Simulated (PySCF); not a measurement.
One ligand Y is varied and pulled off as a radical: Zn(NH2)1–Y. All species are isolated molecules in the gas phase. One relaxed conformer stands for each flexible species; it need not be the lowest. Multiplicities are imposed; where one is given, others were not computed. Strings in code marks are SMILES.

A: Y = OCH3 ([Zn(NH2)(OCH3)])
B: Y = SH ([Zn(NH2)(SH)])
C: Y = N(CH3)2 ([Zn(NH2)(N(CH3)2)])
D: Y = F ([Zn(NH2)(F)])
E: ligand removed as a radical

Task: Put the candidates in order of mean distance from the central atom to its bonded neighbours, lowest first, for PBE-D3(BJ)/def2-TZVP // TPSS-D3(BJ)/def2-SVP (PySCF).

Result: D (1.785 Å), A (1.805 Å), C (1.822 Å), E (1.920 Å), B (2.005 Å)
